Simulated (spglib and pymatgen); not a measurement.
# CoNi3: one structure

```
CoNi3
1.0
    3.48721     0.00000     0.00000
    0.00000     3.48721     0.00000
    0.00000     0.00000     3.48721
Co Ni
1 3
Cartesian
  0.00000   0.00000   0.00000
  0.00000   1.74360   1.74360
  1.74360   0.00000   1.74360
  1.74360   1.74360   0.00000
```

**Question.** Compute the reciprocal basis b1, b2, b3 (a_i·b_j = 2π δ_ij).

**Answer.** rows in 1/Å:
```
1.8018  0.0000  0.0000
0.0000  1.8018  0.0000
0.0000  0.0000  1.8018
```

Zone volume 5.849 Å⁻³.

**Question.** How many irreducible k-points remain of a Γ-centred 10×10×10 mesh, with time reversal?

**Answer.** 56 of 1000.

The structure is the DFT-relaxed one (GGA, GGA+U or r2SCAN) of Materials Project entry mp-1183751. Analysis: spglib and pymatgen, 0.01 Å.
